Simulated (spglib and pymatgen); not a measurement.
```yaml
crystal:
  lattice:
    - [8.49145, 0.00000, 0.00000]
    - [0.00000, 4.31742, 0.00000]
    - [0.00000, 0.00000, 5.71097]
  atoms:
    - { symbol: Li, position: [0.85448, 0.75000, 0.91974] }
    - { symbol: Li, position: [0.14552, 0.25000, 0.08026] }
    - { symbol: Li, position: [0.64552, 0.25000, 0.41974] }
    - { symbol: Li, position: [0.35448, 0.75000, 0.58026] }
    - { symbol: B, position: [0.36306, 0.25000, 0.34746] }
    - { symbol: B, position: [0.63694, 0.75000, 0.65254] }
    - { symbol: B, position: [0.13694, 0.75000, 0.84746] }
    - { symbol: B, position: [0.86306, 0.25000, 0.15254] }
    - { symbol: H, position: [0.28132, 0.47927, 0.31853] }
    - { symbol: H, position: [0.71868, 0.52073, 0.68147] }
    - { symbol: H, position: [0.21868, 0.52073, 0.81853] }
    - { symbol: H, position: [0.78132, 0.47927, 0.18147] }
    - { symbol: H, position: [0.78132, 0.02073, 0.18147] }
    - { symbol: H, position: [0.21868, 0.97927, 0.81853] }
    - { symbol: H, position: [0.71868, 0.97927, 0.68147] }
    - { symbol: H, position: [0.28132, 0.02073, 0.31853] }
    - { symbol: H, position: [0.46875, 0.25000, 0.20368] }
    - { symbol: H, position: [0.53125, 0.75000, 0.79632] }
    - { symbol: H, position: [0.03125, 0.75000, 0.70368] }
    - { symbol: H, position: [0.96875, 0.25000, 0.29632] }
    - { symbol: H, position: [0.41202, 0.25000, 0.54853] }
    - { symbol: H, position: [0.58798, 0.75000, 0.45147] }
    - { symbol: H, position: [0.08798, 0.75000, 0.04853] }
    - { symbol: H, position: [0.91202, 0.25000, 0.95147] }
```

**Question.** Compute the reciprocal basis b1, b2, b3 (a_i·b_j = 2π δ_ij).

**Answer.** rows in 1/Å:
```
0.7399  0.0000  0.0000
0.0000  1.4553  0.0000
0.0000  0.0000  1.1002
```

Zone volume 1.185 Å⁻³.

**Question.** Reduce the Γ-centred 6×10×8 Monkhorst–Pack mesh by symmetry and time reversal: how many points are left?

**Answer.** 120 of 480.

The structure is the DFT-relaxed one (GGA, GGA+U or r2SCAN) of Materials Project entry mp-1192133. (spglib and pymatgen; tolerance 0.01 Å.)
